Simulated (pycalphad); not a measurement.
**Freezing of Mg-Cu-Al alloys with rising Cu**

Computed with pycalphad from the COST 507 light-alloy database (1999), at 1 atm. The database dates from 1999; later assessments differ in places, in temperatures and in the compounds included. Phase fractions are per mole of atoms.

Scheil-Gulliver runs (no diffusion in the solid, steps of 2 K) beside full equilibrium.

| alloy | liquidus (K) | Scheil, half solid (K) | Scheil, 80 % solid (K) | Scheil, invariant end (K) | liquid left at that end | equilibrium solidus (K) |
|---|---|---|---|---|---|---|
| Mg-1.22Cu-4.06Al (at.%) | [?] | [?] | [?] | 698 | 0.02 | [?] |
| Mg-1.83Cu-4.06Al (at.%) | 887 | 860 | 790 | 698 | 0.02 | 786 |
| Mg-2.44Cu-4.06Al (at.%) | 882 | 851 | 794 | 698 | 0.01 | 791 |

Task: Some entries are withheld; supply them.

Result: 
- Mg-1.22Cu-4.06Al (at.%), liquidus (K): 891
- Mg-1.22Cu-4.06Al (at.%), Scheil, half solid (K): 868
- Mg-1.22Cu-4.06Al (at.%), Scheil, 80 % solid (K): 808
- Mg-1.22Cu-4.06Al (at.%), equilibrium solidus (K): 780
